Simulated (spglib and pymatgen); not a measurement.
Space group P6₃/mmc (No. 194); a = 3.0631 Å, b = 3.0631 Å, c = 10.6231 Å, α = 90.00°, β = 90.00°, γ = 120.00°

```csv
atom,site,symmetry,x,y,z
Sc,2a,-3m.,0.0000,0.0000,0.0000
Ta,2c,-6m2,0.3333,0.6667,0.2500
N,4f,3m.,0.6667,0.3333,0.1243
```

Do the factor-group analysis of the Γ-point phonons.

Point group 6/mmm, 8 atoms in the primitive cell, 24 modes. Γ = A1g + 2B1g + E1g + 2E2g + 3A2u + 2B2u + 3E1u + 2E2u. Acoustic: A2u + E1u. IR active: 2A2u + 2E1u. Raman active: A1g + E1g + 2E2g. Silent: 2B1g + 2B2u + 2E2u. (Labels as in phonopy's character tables, standard setting.)

The structure is the DFT-relaxed one (GGA, GGA+U or r2SCAN) of Materials Project entry mp-1208952. By spglib and pymatgen, symprec 0.01 Å.
